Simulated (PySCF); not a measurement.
Gas-phase reaction: CH2Cl2 + C3H8 → 2 CH2Cl + C2H6

Computed with PySCF (xtb for GFN2) and rigid-rotor harmonic-oscillator thermochemistry at 1 bar. † marks an energy on the PBE0/def2-TZVP geometry and frequencies; other levels use their own. CCSD(T) freezes the core. Open shells (unrestricted): CH2Cl (multiplicity 2); the rest are closed-shell singlets. GFN2 has no spin-polarisation term. B3LYP is the form with VWN-RPA correlation. CH2Cl: computed as isolated molecules; such fragments, hydroxides, amides, oligomers or adducts are transient or little studied in the gas. CCSD(T) isn't extrapolated to the basis-set limit; its ΔH°(298 K) is 340.5 kJ in def2-SVP and 338.9 kJ in def2-TZVPP. The harmonic model lacks anharmonicity and excited electronic states, which grow with temperature; levels with a mode under 35 cm⁻¹ are left out. Internal rotation in C3H8, C2H6 is treated as a harmonic vibration of one conformer, which makes the entropy rough.

ΔH° and ΔS° at 298 K: B3LYP/def2-TZVP† 308 kJ, 182 J/K; CCSD(T)/def2-SVP† 340 kJ, 182 J/K; GFN2-xTB 426 kJ, 189 J/K; PBE/def2-TZVP† 324 kJ, 182 J/K; ωB97X-V/def2-TZVP† 342 kJ, 182 J/K.

Task: With the heat capacities included, give log10 K (1 bar) at 500, 800, 1000, 1400, 2000 K from B3LYP/def2-TZVP†, CCSD(T)/def2-SVP†, GFN2-xTB, PBE/def2-TZVP†, ωB97X-V/def2-TZVP†.

Result: 
```csv
T (K),B3LYP/def2-TZVP†,CCSD(T)/def2-SVP†,GFN2-xTB,PBE/def2-TZVP†,ωB97X-V/def2-TZVP†
500,-22.6,-26.0,-34.5,-24.3,-26.2
800,-10.4,-12.5,-17.7,-11.5,-12.6
1000,-6.3,-8.0,-12.1,-7.2,-8.1
1400,-1.8,-3.0,-5.8,-2.4,-3.0
2000,1.6,0.8,-1.1,1.2,0.7
```
